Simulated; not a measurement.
composition Ge5Sb27, cell Ge10Sb54, held well above this temperature first, at a temperature that wasn't checked against the liquidus, so perhaps supercooled [in the run: it was liquid; mean temperature 803 K (target 780 K); density 5.89 g/cm³, volume +7 % from the start cell's; one k-point, which a denser mesh shifts by 0.0 GPa in pressure and 0.07 eV/Å in forces]. The atoms began on random sites, so units and networks may differ from a laboratory melt's. Bonds are counted up to Ge-Ge 3.62 Å, Ge-Sb 3.70 Å, Sb-Sb 3.78 Å.

Q: What distribution of Ge-Sb-Ge angles does PBE run with an electronic-structure code give?

A: mean 94°, standard deviation 33°.
```
angle (°) | p (1/°)
      1.5 |  0.0000
      4.5 |  0.0000
      7.5 |  0.0000
     10.5 |  0.0000
     13.5 |  0.0000
     16.5 |  0.0000
     19.5 |  0.0000
     22.5 |  0.0000
     25.5 |  0.0000
     28.5 |  0.0000
     31.5 |  0.0000
     34.5 |  0.0000
     37.5 |  0.0001
     40.5 | ## 0.0009
     43.5 | ######### 0.0042
     46.5 | ###################### 0.0103
     49.5 | ############################## 0.0140
     52.5 | ############################# 0.0135
     55.5 | ####################### 0.0107
     58.5 | ##################### 0.0100
     61.5 | ####################### 0.0110
     64.5 | #################### 0.0094
     67.5 | ################# 0.0078
     70.5 | ################# 0.0081
     73.5 | ################### 0.0088
     76.5 | ######################### 0.0116
     79.5 | ###################### 0.0101
     82.5 | ####################### 0.0110
     85.5 | ##################### 0.0097
     88.5 | ##################### 0.0100
     91.5 | ########################## 0.0121
     94.5 | ##################### 0.0100
     97.5 | ####################### 0.0107
    100.5 | #################### 0.0094
    103.5 | #################### 0.0095
    106.5 | ##################### 0.0096
    109.5 | #################### 0.0095
    112.5 | ################# 0.0079
    115.5 | ############## 0.0067
    118.5 | ################ 0.0076
    121.5 | ############## 0.0066
    124.5 | ################ 0.0077
    127.5 | ################ 0.0073
    130.5 | ############## 0.0066
    133.5 | ############# 0.0062
    136.5 | ########### 0.0052
    139.5 | ########## 0.0048
    142.5 | ########### 0.0050
    145.5 | ####### 0.0034
    148.5 | ######### 0.0043
    151.5 | ######### 0.0040
    154.5 | ####### 0.0033
    157.5 | ####### 0.0035
    160.5 | ##### 0.0023
    163.5 | ###### 0.0026
    166.5 | #### 0.0020
    169.5 | #### 0.0018
    172.5 | ### 0.0013
    175.5 | ## 0.0010
    178.5 | # 0.0005
```
